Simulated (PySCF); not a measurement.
Gas-phase reaction: C4H10 (n-butane) + C4H6 (butadiene) → 4 C2H4

Computed with PySCF and rigid-rotor harmonic-oscillator thermochemistry at 1 bar. Table values come from the NASA 1993 polynomials. † marks an energy on the PBE0/def2-TZVP geometry and frequencies. All species are closed-shell singlets. B3LYP is the form with VWN-RPA correlation.

Levels: a) PBE/def2-TZVP†; b) LDA/def2-TZVP†; c) B3LYP/def2-TZVP†; d) BLYP/def2-TZVP†.

Problem. Order the levels by the distance of their ΔH°(298 K) from the table for this reaction, closest first.

Solution. a (+10 kJ), c (-32 kJ), d (-61 kJ), b (+102 kJ)

The table gives 226 kJ. The order holds for this reaction alone, and for the 1993 entries, some of which have been revised since.
